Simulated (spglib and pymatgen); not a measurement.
**LiAl3 in I4/mmm**

Space group I4/mmm (No. 139); a = b = 4.003 Å, c = 7.970 Å, α = β = γ = 90.00°

| atom | site | symmetry | x | y | z |
|---|---|---|---|---|---|
| Li | 2a | 4/mmm | 0.0000 | 0.0000 | 0.0000 |
| Al | 4d | -4m2 | 0.0000 | 0.5000 | 0.2500 |
| Al | 2b | 4/mmm | 0.0000 | 0.0000 | 0.5000 |

Task: List all atoms of the conventional cell.

Result: 8 atoms, in fractional coordinates:

```csv
atom,x,y,z
Li,0.0000,0.0000,0.0000
Li,0.5000,0.5000,0.5000
Al,0.0000,0.5000,0.2500
Al,0.0000,0.5000,0.7500
Al,0.5000,0.0000,0.2500
Al,0.5000,0.0000,0.7500
Al,0.0000,0.0000,0.5000
Al,0.5000,0.5000,0.0000
```

Structure: Materials Project mp-975906, relaxed with DFT. Analysis: spglib and pymatgen, 0.01 Å.
